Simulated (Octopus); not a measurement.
Octopus 16.4 input:

```
CalculationMode = gs
UnitsOutput = eV_Angstrom
PseudopotentialSet = pseudodojo_lda
XCFunctional = lda_x + lda_c_pw
Radius = 4.5*angstrom
Spacing = 0.18*angstrom
ExcessCharge = 1
MaximumIter = 120
%Coordinates
 "Sr" | 0.0000*angstrom | 0.0000*angstrom | 0.0000*angstrom
%
```

The run converges and reports ε(HOMO) = -8.46 eV, a total energy of -924.57 eV and 65267 grid points. It was meant to describe Sr⁺.

Question: What is wrong, and how is it fixed?

Answer: The electron count is odd but the run is spin-unpolarised, so half an electron sits in each spin channel. Set SpinComponents = spin_polarized.
